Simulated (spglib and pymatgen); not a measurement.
Simulated powder pattern, Co Kα, λ = 1.79026 Å (kinematic, ideal powder, no thermal factors, no anomalous dispersion; the 14 strongest lines at most, above 1 %, up to 2θ = 90°):

| 2θ (°) | I/Imax (%) |
|---|---|
| 36.05 | 7.3 |
| 39.42 | 9.4 |
| 44.55 | 19 |
| 47.41 | 55 |
| 51.91 | 100 |
| 54.48 | 17 |
| 55.32 | 9.3 |
| 58.59 | 7.5 |
| 60.97 | 6.6 |
| 61.75 | 7.2 |
| 78.59 | 8.2 |
| 82.07 | 13 |
| 84.14 | 7.0 |
| 89.64 | 7.6 |

Q: Which structure gives this pattern?
(A) Zr5GeSb3, P6₃/mcm (No. 193), a = b = 8.6614 Å, c = 5.8772 Å, α = β = 90.00°, γ = 120.00°
(B) Zr4CoP, P4/mcc (No. 124), a = b = 6.4181 Å, c = 5.4629 Å, α = β = γ = 90.00°
(C) Zr2CuGe4, Cmcm (No. 63), a = 3.8369 Å, b = 33.5588 Å, c = 3.8120 Å, α = β = γ = 90.00°
(D) Zr6Co16Ge7, Fm-3m (No. 225), a = b = c = 11.5697 Å, α = β = γ = 90.00°

A: D, Zr6Co16Ge7, Fm-3m (No. 225), a = b = c = 11.5697 Å, α = β = γ = 90.00°

Other candidates: Zr5GeSb3, DFT-relaxed, Materials Project mp-1189075; Zr4CoP, DFT-relaxed, Materials Project mp-1102006; Zr2CuGe4, DFT-relaxed, Materials Project mp-18279.

Coordinates from mp-672654 of the Materials Project (computed, not measured). Analysis: spglib and pymatgen, 0.01 Å.
